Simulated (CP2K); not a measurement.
Band structure of LaIn (Cm, 2 atoms in the cell).

```yaml
crystal:
  lattice:
    - [3.95408, 0.00000, 0.00000]
    - [0.00000, 3.95408, 0.00000]
    - [0.00000, 0.00000, 3.95408]
  atoms:
    - { symbol: La, position: [0.50280, 0.49724, 0.50460] }
    - { symbol: In, position: [0.99720, 0.00276, 0.99540] }
```

Computed with PBEsol, GPW, DZVP-MOLOPT-SR-GTH basis, GTH-PBE potentials (GTH_POTENTIALS) (CP2K).

Settings: CUTOFF = 500 Ry; REL_CUTOFF = 40 Ry; SMEAR/METHOD = FERMI_DIRAC; ELECTRONIC_TEMPERATURE = 1160.45 K; KPOINTS/SCHEME = MONKHORST-PACK 6 6 6; GAMMA_CENTERED = T; XC_FUNCTIONAL = PBE:PBESOL; La/BASIS_SET = DZVP-MOLOPT-SR-GTH-q11; La/POTENTIAL = GTH-PBE-q11; In/BASIS_SET = DZVP-MOLOPT-SR-GTH-q13; In/POTENTIAL = GTH-PBE-q13; METHOD = GPW; EPS_DEFAULT = 1e-10; EXTRAPOLATION = USE_GUESS.

The starting cell comes from a database of computed structures (which also holds hypothetical and non-ambient phases and stackings), without a prior relaxation at this level. Its atoms were displaced at random from the sites of space group no. 221. Values carry the incompleteness of an atom-centred basis. The potentials were made for another functional than the one used.

Levels in eV from the Fermi level, bands 9 to 14:
```csv
point,9,10,11,12,13,14
Γ,-14.08,-7.04,-0.55,-0.55,2.51,2.52
X,-14.03,-4.87,-3.20,-0.06,0.47,0.48
M,-13.99,-5.25,-0.49,-0.49,-0.05,2.13
R,-13.99,-3.14,-2.50,-2.50,-2.49,4.17
```

Bands cross the Fermi level along this path, so the cell is metallic at this level.

Higher empty bands are left out: an atom-centred basis made for the valence describes them poorly.
